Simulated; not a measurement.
# Se on Ni(111): change of the work function, part 3 of 4

Aim: the work function of Ni(111) at several coverages of Se (fcc site), and the dipole that each adsorbate carries.

Plane-wave DFT, PBE, built-in PAW.

So far, work function, upper face (eV): step 2 (the clean slab) 5.07; step 3 (37 atoms, coverage 0.111 ML, cell 3x3) 4.99.

**4. Adsorbate added, k-mesh 6×6×1, coverage 0.25 ML**

System of this step: Se/Ni(111). The cell holds 17 atoms: 16 Ni and 1 Se. Its edges and angles: a = 4.978 Å, b = 4.978 Å, c = 26.125 Å, α = 90.0°, β = 90.0°, γ = 60.0°. Vacuum lies along c.

Another coverage, to see how the dipoles act on each other as their distance changes.

input.yaml reads:

```yaml
crystal:
  lattice:
    - [4.9780317395, 0.0, 0.0]
    - [2.4890158698, 4.3111019473, 0.0]
    - [0.0, 0.0, 26.1247875856]
  atoms:
    - { symbol: Ni, position: [0.0, 0.0, 0.3445004087], spin: 0.7 }
    - { symbol: Ni, position: [0.1666666667, 0.1666666667, 0.4222913932], spin: 0.72 }
    - { symbol: Ni, position: [0.3333333333, 0.3333333333, 0.4998236728], spin: 0.72 }
    - { symbol: Ni, position: [0.0, 0.0, 0.5765775555], spin: 0.7 }
    - { symbol: Ni, position: [0.0, 0.5, 0.3445004087], spin: 0.7 }
    - { symbol: Ni, position: [0.1666666667, 0.6666666667, 0.4222913932], spin: 0.72 }
    - { symbol: Ni, position: [0.3333333333, 0.8333333333, 0.4998236728], spin: 0.72 }
    - { symbol: Ni, position: [0.0, 0.5, 0.5765775555], spin: 0.7 }
    - { symbol: Ni, position: [0.5, 0.0, 0.3445004087], spin: 0.7 }
    - { symbol: Ni, position: [0.6666666667, 0.1666666667, 0.4222913932], spin: 0.72 }
    - { symbol: Ni, position: [0.8333333333, 0.3333333333, 0.4998236728], spin: 0.72 }
    - { symbol: Ni, position: [0.5, 0.0, 0.5765775555], spin: 0.7 }
    - { symbol: Ni, position: [0.5, 0.5, 0.3445004087], spin: 0.7 }
    - { symbol: Ni, position: [0.6666666667, 0.6666666667, 0.4222913932], spin: 0.72 }
    - { symbol: Ni, position: [0.8333333333, 0.8333333333, 0.4998236728], spin: 0.72 }
    - { symbol: Ni, position: [0.5, 0.5, 0.5765775555], spin: 0.7 }
    - { symbol: Se, position: [0.1666666667, 0.1666666667, 0.6554995913] }
magnetization:
  spin_polarized: true
kpoints:
  mp_grid: { grid: [6, 6, 1] }
hamiltonian:
  xc: pbe
scf:
  occupations: { method: fermi_dirac, width: 0.1 }
  convergence: { dr2_threshold: 1.0e-08 }
efield:
  axis: 3
  dipole_correction: true
  ramp_position: 0.97
  ramp_width: 0.06
relax:
  f_tol: 0.02
  max_steps: 60
  constraints: [{ sites: [0, 1, 4, 5, 8, 9, 12, 13] }]
output:
  dos: { projected: true, e_range: [-8, 4] }
  write_potential: true
  write_density: true
  volumetric_format: npy
  elf: true
```

Run with:

```bash
$ dft run input.yaml --threads 4 --pin off --max-ram 16384MiB --backend cpu --events-out ev --progress --plain --runs-dir out
```

Numbers of over 12 decimals in the logs are rounded to 6 here.

What it wrote:

```text
[...]
Crystal: 17 atoms, lattice volume = 560.659 Å³
Basis set: ecut = 420 eV, 10941 PW (Γ), exchange–correlation on 72×72×360 points (8 copies of the dense FFT grid, shifted against one another)
Bands: 190, of which v1, the nominal top of the filled ones, is band 152 counted from 1 (151 counted from 0)
Symmetry: 6 space group operations
k-points: 7 of 36 (time reversal used)
[...]
Starting moments: Σ|m| = 11.36 μB on 16 of 17 sites
[...]
SCF iter   1: F=—  HF=-98885.792925 eV  |F-HF|=—  |Δ(HF+E_count)|=         —  Δρ=2.51e-2 (↑1.22e-2 ↓2.51e-2)  dr2=2.41e1  dr2_m=7.38e-1  M=11.531 μB ∫|m|=12.139 μB  β_m=1.00  ethr=3.10e-3  p=-0.000 e·Å  D=-2.01e-7 V/Å  ΔV_dip=0.00 eV  dr2_dipole=2.95e0  V_vac-E_F(+/−)=7.11/7.11 eV  ⟨swp⟩=9.2  Hψ=13123  notcnv=0  defer=210
[...]
SCF iter  18: F=-98901.365013 eV  HF=-98901.365013 eV  |F-HF|=8.59e-10  |Δ(HF+E_count)|=  7.86e-10  Δρ=4.84e-7 (↑1.73e-7 ↓4.84e-7)  dr2=2.58e-9  dr2_m=1.60e-10  M=10.868 μB ∫|m|=12.402 μB  ethr=1.00e-12  p=-0.022 e·Å  D=-6.97e-3 V/Å  ΔV_dip=0.18 eV  dr2_dipole=2.18e-10  V_vac-E_F(+/−)=5.25/5.07 eV  ⟨swp⟩=13.6  Hψ=19893  notcnv=0
SCF 1 converged in 18 iterations: F = -98901.365013 eV  dr2 = 2.58e-9
[...]
relax step   1: F+E_penalty+E_count = -98901.36501333 eV  Δ(F+E_penalty+E_count) = +0.000e0 eV  max|allowed force component| = 2.596e0 eV/Å  Δτ_max = 0.0000 Å  (18 SCF iters, accepted)
[...]
SCF iter  15: F=-98901.762419 eV  HF=-98901.762419 eV  |F-HF|=7.86e-10  |Δ(HF+E_count)|=   6.21e-9  Δρ=6.61e-7 (↑2.64e-7 ↓6.61e-7)  dr2=2.78e-9  dr2_m=5.70e-10  M=10.579 μB ∫|m|=12.057 μB  ethr=1.00e-12  p=0.005 e·Å  D=1.50e-3 V/Å  ΔV_dip=-0.04 eV  dr2_dipole=5.20e-12  V_vac-E_F(+/−)=5.03/5.07 eV  ⟨swp⟩=11.2  Hψ=18099  notcnv=0
SCF 2 converged in 15 iterations: F = -98901.762419 eV  dr2 = 2.78e-9
relax step   2: F+E_penalty+E_count = -98901.76241852 eV  Δ(F+E_penalty+E_count) = -3.974e-1 eV  max|allowed force component| = 1.091e0 eV/Å  Δτ_max = 0.1956 Å  (15 SCF iters, accepted)
SCF iter   1: F=—  HF=-98901.832555 eV  |F-HF|=—  |Δ(HF+E_count)|=         —  Δρ=3.14e-3 (↑3.14e-3 ↓1.95e-3)  dr2=1.20e-1  dr2_m=2.46e-2  M=10.334 μB ∫|m|=11.793 μB  β_m=1.00  ethr=3.28e-4  p=0.005 e·Å  D=1.50e-3 V/Å  ΔV_dip=-0.04 eV  dr2_dipole=4.46e-2  V_vac-E_F(+/−)=5.00/5.04 eV  ⟨swp⟩=4.0  Hψ=5677  notcnv=0  defer=269
[...]
SCF iter  15: F=-98901.826169 eV  HF=-98901.826169 eV  |F-HF|=5.97e-10  |Δ(HF+E_count)|=   1.23e-8  Δρ=4.24e-7 (↑1.54e-7 ↓4.24e-7)  dr2=2.42e-9  dr2_m=1.26e-10  M=10.348 μB ∫|m|=11.783 μB  ethr=1.58e-12  p=0.017 e·Å  D=5.61e-3 V/Å  ΔV_dip=-0.15 eV  dr2_dipole=2.26e-11  V_vac-E_F(+/−)=4.92/5.07 eV  ⟨swp⟩=11.2  Hψ=17717  notcnv=0
SCF 3 converged in 15 iterations: F = -98901.826169 eV  dr2 = 2.42e-9
relax step   3: F+E_penalty+E_count = -98901.82616861 eV  Δ(F+E_penalty+E_count) = -6.375e-2 eV  max|allowed force component| = 2.734e-1 eV/Å  Δτ_max = 0.1117 Å  (15 SCF iters, accepted)
[...]
relax step   4: F+E_penalty+E_count = -98901.83327472 eV  Δ(F+E_penalty+E_count) = -7.106e-3 eV  max|allowed force component| = 6.195e-2 eV/Å  Δτ_max = 0.0146 Å  (14 SCF iters, accepted)
SCF iter   1: F=—  HF=-98901.834097 eV  |F-HF|=—  |Δ(HF+E_count)|=         —  Δρ=1.78e-4 (↑1.26e-4 ↓1.78e-4)  dr2=5.41e-4  dr2_m=1.67e-5  M=10.379 μB ∫|m|=11.821 μB  β_m=1.00  ethr=3.03e-6  p=0.015 e·Å  D=5.00e-3 V/Å  ΔV_dip=-0.13 eV  dr2_dipole=1.51e-5  V_vac-E_F(+/−)=4.94/5.07 eV  ⟨swp⟩=2.1  Hψ=4625  notcnv=0  defer=238
[...]
SCF iter  12: F=-98901.833729 eV  HF=-98901.833729 eV  |F-HF|=3.78e-10  |Δ(HF+E_count)|=   1.92e-9  Δρ=2.14e-7 (↑8.41e-8 ↓2.14e-7)  dr2=4.59e-10  dr2_m=2.43e-11  M=10.378 μB ∫|m|=11.820 μB  ethr=1.00e-12  p=0.015 e·Å  D=4.96e-3 V/Å  ΔV_dip=-0.13 eV  dr2_dipole=1.92e-11  V_vac-E_F(+/−)=4.94/5.07 eV  ⟨swp⟩=9.0  Hψ=15763  notcnv=0
SCF 5 converged in 12 iterations: F = -98901.833729 eV  dr2 = 4.59e-10
relax step   5: F+E_penalty+E_count = -98901.83372894 eV  Δ(F+E_penalty+E_count) = -4.542e-4 eV  max|allowed force component| = 7.977e-3 eV/Å  Δτ_max = 0.0043 Å  (12 SCF iters, accepted)
[...]
SCF converged after 12 iterations
Magnetization: 10.3783 μB (157.1891 up, 146.8109 down)
Absolute magnetization: 11.8277 μB (∫|ρ↑−ρ↓|, with the PAW one-centre terms)
[...]
Per-site moments (μB) at R_I (Å): [(0.708284, 1.026719), (0.752491, 1.025916), (0.706672, 1.023996), (0.548179, 0.941210), (0.708284, 1.026719), (0.722996, 1.023297), (0.706672, 1.023996), (0.548179, 0.941210), (0.708284, 1.026719), (0.722996, 1.023297), (0.706672, 1.023996), (0.548179, 0.941210), (0.740259, 1.026719), (0.722996, 1.023297), (0.560578, 1.018943), (0.751955, 1.023996), (0.058923, 0.941210)]
Free energy (F): -98901.833729 eV
[...]
Internal energy: -98900.922727 eV  (E = F + TS)
E sigma→0 (E₀):  -98901.378228 eV
Entropy (-TS):   -0.911002 eV (-53.588 meV/atom)
Fermi energy:    2.793957 eV
Dipole field:    D = 0.004965 V/Å  (p = 0.015382 e·Å, saw-weighted, corrected)
Work function:   Φ+ = 4.9404 eV   Φ− = 5.0701 eV
[...]
--- Forces (eV/Å), atoms counted from 1 ---
  atom   1  Ni    -0.00051736    -0.00029870     0.15099627
  atom   2  Ni     0.00000000    -0.00000000    -0.09161985
  atom   3  Ni    -0.00170042    -0.00098174     0.00284146
  atom   4  Ni     0.00032356     0.00018681     0.00144096
  atom   5  Ni     0.00000000     0.00059739     0.15099627
  atom   6  Ni     0.01414880    -0.00816881    -0.16532478
  atom   7  Ni     0.00000000     0.00196348     0.00284146
  atom   8  Ni    -0.00000000    -0.00037361     0.00144096
  atom   9  Ni     0.00051736    -0.00029870     0.15099627
  atom  10  Ni     0.00000000     0.01633762    -0.16532478
  atom  11  Ni     0.00170042    -0.00098174     0.00284146
  atom  12  Ni    -0.00032356     0.00018681     0.00144096
  atom  13  Ni     0.00000000     0.00000000     0.13310033
  atom  14  Ni    -0.01414880    -0.00816881    -0.16532478
  atom  15  Ni     0.00000000    -0.00000000    -0.00797687
  atom  16  Ni    -0.00000000     0.00000000    -0.00176098
  atom  17  Se    -0.00000000     0.00000000    -0.00160266
  max |Σ_I F_I| component: 1.70e-6 eV/Å
--- Band table (eV; the first three rows and the last of 14) ---
  k-point 0 ↑: bands = [... 148 lower, 2.3230, 2.3479, 2.3479, 2.3740, 2.3740, 2.3866, 2.4198, 2.4198, ... 34 higher]
  k-point 1 ↑: bands = [... 148 lower, 2.1826, 2.2127, 2.2406, 2.2492, 2.2776, 2.2811, 2.3989, 2.6107, ... 34 higher]
  k-point 2 ↑: bands = [... 148 lower, 2.0214, 2.1171, 2.1563, 2.1633, 2.1799, 2.2341, 2.2360, 2.4513, ... 34 higher]
  k-point 6 ↓: bands = [... 148 lower, 2.7834, 2.7837, 2.8141, 2.8283, 2.8397, 2.8601, 2.8732, 2.8820, ... 34 higher]
--- Relaxed structure (5 steps of the walk, 5 accepted, 0 SCFs on fresh bases) ---
  F+E_penalty+E_count = -98901.83372894 eV   max|allowed force component| = 7.977e-3 eV/Å
  atoms:
    - { symbol: Ni, position: [-1.795949010449182e-17, -1.7959490104491818e-17, 0.3445004087] }
    - { symbol: Ni, position: [0.166667, 0.166667, 0.422291] }
    - { symbol: Ni, position: [0.333606, 0.333606, 0.499927] }
    - { symbol: Ni, position: [-0.00414634, -0.00414634, 0.577559] }
    - { symbol: Ni, position: [5.551115123125783e-17, 0.500000, 0.3445004087] }
    - { symbol: Ni, position: [0.166667, 0.666667, 0.422291] }
    - { symbol: Ni, position: [0.333606, 0.832788, 0.499927] }
    - { symbol: Ni, position: [-0.00414634, 0.508293, 0.577559] }
    - { symbol: Ni, position: [0.500000, -1.7959490104895715e-17, 0.3445004087] }
    - { symbol: Ni, position: [0.666667, 0.166667, 0.422291] }
    - { symbol: Ni, position: [0.832788, 0.333606, 0.499927] }
    - { symbol: Ni, position: [0.508293, -0.00414634, 0.577559] }
    - { symbol: Ni, position: [0.500000, 0.500000, 0.3445004087] }
    - { symbol: Ni, position: [0.666667, 0.666667, 0.422291] }
    - { symbol: Ni, position: [0.833333, 0.833333, 0.499693] }
    - { symbol: Ni, position: [0.500000, 0.500000, 0.577472] }
    - { symbol: Se, position: [0.166667, 0.166667, 0.644268] }
```

It took 5.7 min on 4 threads of Arm Neoverse V2, shared host; peak memory 3.2 GiB.

The steps of the relaxation:

| step | energy less that of the first step (eV) | largest force component (eV/Å) |
| --- | --- | --- |
| 1 | 0.0000 | 2.5962 |
| 2 | -0.3974 | 1.0907 |
| 3 | -0.4612 | 0.2734 |
| 4 | -0.4683 | 0.0619 |
| 5 | -0.4687 | 0.0080 |

Forces are held to the 6 operations that the run works with; a distortion that breaks them can't arise in this run.

The atoms that moved most (Å):

| atom | dx | dy | dz | length |
| --- | --- | --- | --- | --- |
| Se17 | 0.000 | 0.000 | -0.293 | 0.293 |
| Ni4 | -0.031 | -0.018 | 0.026 | 0.044 |
| Ni8 | 0.000 | 0.036 | 0.026 | 0.044 |
| Ni12 | 0.031 | -0.018 | 0.026 | 0.044 |
| Ni16 | 0.000 | 0.000 | 0.023 | 0.023 |

The relaxed structure:

```xyz
17
Lattice="4.9780 0.0000 0.0000 2.4890 4.3111 0.0000 0.0000 0.0000 26.1248" Properties=species:S:1:pos:R:3
Ni    0.0000    0.0000    9.0000
Ni    1.2445    0.7185   11.0323
Ni    2.4911    1.4382   13.0605
Ni   -0.0310   -0.0179   15.0886
Ni    1.2445    2.1556    9.0000
Ni    2.4890    2.8741   11.0323
Ni    3.7335    3.5902   13.0605
Ni    1.2445    2.1913   15.0886
Ni    2.4890    0.0000    9.0000
Ni    3.7335    0.7185   11.0323
Ni    4.9760    1.4382   13.0605
Ni    2.5200   -0.0179   15.0886
Ni    3.7335    2.1556    9.0000
Ni    4.9780    2.8741   11.0323
Ni    6.2225    3.5926   13.0544
Ni    3.7335    2.1556   15.0863
Se    1.2445    0.7185   16.8314
```

Numbers from this step:

```
energy at zero smearing        : -98901.3782 eV
total moment                   : 10.38 μB
work function, upper face      : 4.940 eV
work function, lower face      : 5.070 eV
dipole along the normal        : 0.01538 e·Å
step between the vacuum levels : -0.1297 eV
```

The density of states has structure finer than the step of the table below, so its rows give means over 0.25 eV, whole bins alone (the curve runs from -8 to 1.98 eV). Peaks (eV: height): total -2.200: 59.3, -2.110: 74.0, -2.050: 67.5, -1.290: 68.3, -1.080: 59.6, -0.810: 57.0, -0.660: 70.9; up -2.320: 32.8, -2.200: 47.6, -2.110: 47.2, -2.050: 39.2, -1.560: 29.9, -1.290: 39.8, -0.750: 40.6; down -1.710: 35.5, -1.380: 35.1, -1.080: 33.2, -0.930: 33.3, -0.030: 42.0, 0.120: 36.6, 0.330: 34.7.

Density of states against energy, zero at the Fermi level; means over each step; values in states/eV a cell:

| energy (eV) | total | up | down |
| --- | --- | --- | --- |
| -7.75 | 0.912 | 0.460 | 0.452 |
| -7.50 | 0.939 | 0.471 | 0.468 |
| -7.25 | 1.20 | 0.591 | 0.611 |
| -7.00 | 2.65 | 1.31 | 1.34 |
| -6.75 | 1.77 | 0.897 | 0.869 |
| -6.50 | 2.19 | 1.11 | 1.08 |
| -6.25 | 1.83 | 0.932 | 0.899 |
| -6.00 | 3.40 | 1.61 | 1.78 |
| -5.75 | 2.42 | 1.29 | 1.13 |
| -5.50 | 3.09 | 1.69 | 1.40 |
| -5.25 | 3.50 | 1.97 | 1.53 |
| -5.00 | 8.43 | 5.11 | 3.31 |
| -4.75 | 7.54 | 4.34 | 3.20 |
| -4.50 | 12.9 | 9.54 | 3.32 |
| -4.25 | 17.0 | 8.92 | 8.05 |
| -4.00 | 20.9 | 13.2 | 7.73 |
| -3.75 | 22.4 | 14.7 | 7.62 |
| -3.50 | 22.8 | 12.2 | 10.6 |
| -3.25 | 29.2 | 16.8 | 12.3 |
| -3.00 | 27.3 | 13.0 | 14.3 |
| -2.75 | 29.3 | 15.5 | 13.7 |
| -2.50 | 36.1 | 21.2 | 14.9 |
| -2.25 | 45.4 | 32.6 | 12.8 |
| -2.00 | 46.1 | 25.7 | 20.4 |
| -1.75 | 38.5 | 14.7 | 23.8 |
| -1.50 | 45.8 | 19.4 | 26.4 |
| -1.25 | 45.0 | 25.9 | 19.1 |
| -1.00 | 44.1 | 23.8 | 20.3 |
| -0.75 | 51.4 | 33.9 | 17.6 |
| -0.50 | 37.0 | 13.6 | 23.3 |
| -0.25 | 27.5 | 5.79 | 21.8 |
| 0.00 | 27.9 | 3.46 | 24.5 |
| 0.25 | 26.9 | 3.00 | 23.9 |
| 0.50 | 8.88 | 2.45 | 6.42 |
| 0.75 | 7.19 | 3.24 | 3.95 |
| 1.00 | 5.53 | 2.52 | 3.01 |
| 1.25 | 5.58 | 2.53 | 3.05 |
| 1.50 | 5.27 | 1.77 | 3.50 |
| 1.75 | 5.41 | 3.36 | 2.06 |

Projected DOS per atom over height of the atomic layer and energy from the Fermi level. Layers: Ni4 Ni4 Ni4 Ni4 Se from below.

Ten even steps from '_' (0.01 states/eV) to '@' (3.41 states/eV), each cell a mean:
```
__________
________..
..______..
::::::::::
++++====..
##****##..
@@####%%..
@@######..
%%****##..
########..
==++++++::
--==++==--
::====----
..----::==
........--
__........
__________
__________
__________
__________
__________
__________
```
Columns: height of the atomic layer (Å) from 9 to 16.8 (not evenly spaced); rows upwards: energy from the Fermi level (eV) from -7.96 to 1.95.

Projected DOS per atom, spin up over height of the atomic layer and energy from the Fermi level. Layers: Ni4 Ni4 Ni4 Ni4 Se from below.

Values in states/eV, 22 rows by 5 columns, each cell a mean:
```
0.14 0.11 0.10 0.14 0.16
0.11 0.11 0.09 0.10 0.18
0.13 0.13 0.14 0.13 0.18
0.16 0.11 0.13 0.14 0.24
0.17 0.19 0.22 0.32 0.46
1.07 1.09 1.16 1.06 0.41
2.06 1.63 1.53 1.71 0.21
1.57 1.15 1.27 1.34 0.21
1.54 0.96 0.95 1.26 0.24
1.86 1.57 1.53 1.59 0.22
0.86 1.12 1.12 0.99 0.29
0.78 0.80 0.85 0.94 0.76
0.66 1.05 1.01 0.70 0.57
0.38 0.85 0.68 0.47 0.62
0.22 0.45 0.47 0.40 0.68
0.15 0.25 0.26 0.22 0.32
0.09 0.07 0.08 0.10 0.15
0.06 0.11 0.11 0.08 0.06
0.05 0.07 0.07 0.06 0.04
0.05 0.08 0.09 0.05 0.04
0.02 0.05 0.05 0.02 0.01
0.01 0.05 0.05 0.01 0.01
```
Columns: height of the atomic layer (Å) from 9 to 16.8 (not evenly spaced); rows upwards: energy from the Fermi level (eV) from -7.96 to 1.95.

Projected DOS per atom, spin down over height of the atomic layer and energy from the Fermi level. Layers: Ni4 Ni4 Ni4 Ni4 Se from below.

Ten even steps from '0' (0.01 states/eV) to '9' (1.84 states/eV), each cell a mean:
```
00000
00000
10001
34442
98760
86670
75561
97671
76670
34441
34443
24533
13223
12224
00112
00001
00000
00000
00000
00000
00000
00000
```
Columns: height of the atomic layer (Å) from 9 to 16.8 (not evenly spaced); rows upwards: energy from the Fermi level (eV) from -7.96 to 1.95.

Site moment by atom:

| atom | site moment (μB) |
| --- | --- |
| Ni1 | 0.708 |
| Ni2 | 0.752 |
| Ni3 | 0.707 |
| Ni4 | 0.548 |
| Ni5 | 0.708 |
| Ni6 | 0.723 |
| Ni7 | 0.707 |
| Ni8 | 0.548 |
| Ni9 | 0.708 |
| Ni10 | 0.723 |
| Ni11 | 0.707 |
| Ni12 | 0.548 |
| Ni13 | 0.740 |
| Ni14 | 0.723 |
| Ni15 | 0.561 |
| Ni16 | 0.752 |
| Se17 | 0.059 |

Spin density in the ca plane at fractional y = 0.167, with atoms of Ni and Se within 0.2 Å of it.

Ten even steps from '0' (0.0 e/Å³) to '9' (2.0 e/Å³), each cell a mean:
```
00000000000000000000000000000000000000000000
00000000000000000000000000000000000000000000
00000000010000000000000000000000000000000000
00000000571000000000000000000000000000000000
00000001671000000000000000000000000000000000
00000000110000000000000000000000000000000000
00000000000000000000000000000000000000000000
00000000000000000000000000000000000000000000
00000000000000000000000000000000000000000000
00000000230000000000000000000000000000000000
00000001792000000000000000000000000000000000
00000000341000000000000000000000000000000000
00000000000000000000000000000000000000000000
```
Columns run along c (16.0 Å, from fractional 0.30 to 0.92 of the cell), rows up along a (5.0 Å). Atoms in or near the plane, at fractional coordinates: Ni at (0.42, 0.17), Ni at (0.42, 0.67), Se at (0.64, 0.17).

ELF of down spins in the ca plane at fractional y = 0.167, with atoms of Ni and Se within 0.2 Å of it. It is the smooth field of the valence electrons, not physical close to the nuclei.

Ten even steps from '0' (0.00) to '9' (0.88), each cell a mean:
```
11222233223322222222223678876310000000000000
21222232222322222222222345442100000000000000
22222222332232222222222211100000000000000000
33333323563233332223333210000000000000000000
33333323663233332233333210000000000000000000
22222322332232222222222211100000000000000000
22222222222222222222222344432100000000000000
11222233223322222222223577775310000000000000
22222222222222222221125788998531000000000000
33322322443233222222246756999741000000000000
33444323674234332222357523899741000000000000
33333322453233222222247746999741000000000000
22222222222222222221125888998631000000000000
```
Columns run along c (16.0 Å, from fractional 0.30 to 0.92 of the cell), rows up along a (5.0 Å). Atoms in or near the plane, at fractional coordinates: Ni at (0.42, 0.17), Ni at (0.42, 0.67), Se at (0.64, 0.17).

Electrostatic potential energy in the ca plane at fractional y = 0.167, with atoms of Ni and Se within 0.2 Å of it. With pseudopotentials it is smooth inside the atoms' cores, unlike the true potential.

Ten even steps from '0' (-37 eV) to '9' (8 eV), each cell a mean:
```
98534798888985347874368888899999999999999999
98645888778886357874468999999999999999999999
99877885114788778987789999999999999999999999
99988971000688889998899999999999999999999999
99989971000589899998899999999999999999999999
99878884103788788987789999999999999999999999
98645888667886458875468999999999999999999999
98534798888985347874368888999999999999999999
98756887446887568886677655689999999999999999
99888883001788889998886465479999999999999999
99999971000589999999885577569999999999999999
99888872001688889998886466469999999999999999
98767886336887678987677544689999999999999999
```
Columns run along c (16.0 Å, from fractional 0.30 to 0.92 of the cell; values clipped at the 3rd and 97th percentile), rows up along a (5.0 Å). Atoms in or near the plane, at fractional coordinates: Ni at (0.42, 0.17), Ni at (0.42, 0.67), Se at (0.64, 0.17).

The relaxation took 5 steps and lowered the energy by 0.47 eV; the largest force on the free atoms ends at 0.0080 eV/Å.

By hand: a sheet of dipoles makes a step −p/(ε₀A) in the electron's potential. With e/ε₀ = 180.95 V·Å, p = 0.01538 e·Å and A = 21.46 Å², that is −180.95 × (0.01538) / 21.46 = -0.130 eV, and the two vacuum levels of the run differ by -0.130 eV.

The covered face has 4.94 eV, -0.13 eV against the clean one; the bare back face has moved by -0.01 eV, a measure of how thin the slab is.

(Part 3 of 4 ends here.)

[Logs are printed without paths, hosts, clocks, repeated set-up lines and the standing remarks that a program may print on its own settings, such as how far it seeks lower states.]

[Hosts, paths, dates, database ids (printed as entryN), source tags and the programs' standing remarks are cut or masked in the printed files.]

[Maps of the electrostatic potential energy from the program leave out the sawtooth potential of an applied field or a dipole correction, so their vacuum need not be flat; planar profiles and work functions include it.]

[The density of states shown here was stored with 400 of the rows of the run's finer table, so its peaks can read low, often by over a quarter, or be missed, and its means over a window can be off by a tenth or more.]
